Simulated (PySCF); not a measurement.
C₃H₇Ga, SMILES [GaH]([CH3])[CH]=C. Geometry optimised at r2SCAN-D4/def2-SVP. The structure was generated by enumeration; whether it is a known compound was not checked. Other conformers were not sampled.

### Question
Give the equilibrium geometry at r2SCAN-D4/def2-SVP (PySCF confirms it by a frequency run) as bond lengths and angles, and its point group. (An estimate is asked for; the answer gives what the named calculation found.)

### Answer
Several could match; the one computed here: point group Cs.
Atoms: Ga1 H2 C3 H4 H5 H6 C7 C8 H9 H10 H11. Bonds (Å): Ga1–H2 1.572, Ga1–C3 1.963, Ga1–C7 1.953, C3–H4 1.103, C3–H5 1.103, C3–H6 1.100, C7–C8 1.346, C7–H9 1.100, C8–H10 1.099, C8–H11 1.098. Angles (°): H2–Ga1–C3 121.1, H2–Ga1–C7 115.7, C3–Ga1–C7 123.2, Ga1–C3–H4 110.2, Ga1–C3–H5 110.2, Ga1–C3–H6 113.1, H4–C3–H5 106.3, H4–C3–H6 108.4, H5–C3–H6 108.4, Ga1–C7–C8 120.9, Ga1–C7–H9 121.9, C8–C7–H9 117.2, C7–C8–H10 122.8, C7–C8–H11 121.6, H10–C8–H11 115.6.
